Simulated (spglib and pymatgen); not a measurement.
Total pair distribution g(r) of the ideal crystal, all pairs weighted alike, broadened by a Gaussian of σ = 0.08 Å:

```tsv
r (Å)	g(r)
2.5	0.00
2.6	0.05
2.7	0.76
2.8	2.74
2.9	2.28
3.0	1.93
3.1	3.80
3.2	2.57
3.3	1.39
3.4	1.26
3.5	2.01
3.6	1.03
3.7	0.66
3.8	0.81
3.9	0.24
4.0	0.04
4.1	0.28
4.2	0.68
4.3	0.52
4.4	0.84
4.5	1.10
4.6	0.82
4.7	0.94
4.8	1.28
4.9	0.80
5.0	0.23
5.1	0.11
5.2	0.65
5.3	1.51
5.4	2.16
5.5	1.56
5.6	0.77
5.7	1.57
5.8	2.01
5.9	1.22
6.0	0.63
```

Question: Which structure gives this pair distribution?
A) GdMgNi4, F-43m (No. 216), a = b = c = 6.9629 Å, α = β = γ = 90.00°
B) GdMgIn, P-62m (No. 189), a = b = 7.5586 Å, c = 4.7027 Å, α = β = 90.00°, γ = 120.00°
C) Gd2MgNi2, P4/mbm (No. 127), a = b = 7.4131 Å, c = 3.7150 Å, α = β = γ = 90.00°
D) GdMgGa, P-62m (No. 189), a = b = 7.3162 Å, c = 4.4524 Å, α = β = 90.00°, γ = 120.00°

Answer: D, GdMgGa, P-62m (No. 189), a = b = 7.3162 Å, c = 4.4524 Å, α = β = 90.00°, γ = 120.00°

Other candidates: GdMgIn, DFT-relaxed, Materials Project mp-1101056; GdMgNi4, DFT-relaxed, Materials Project mp-977381; Gd2MgNi2, DFT-relaxed, Materials Project mp-1205657.

The structure is the DFT-relaxed one (GGA, GGA+U or r2SCAN) of Materials Project entry mp-574004. Analysis: spglib and pymatgen, 0.01 Å.
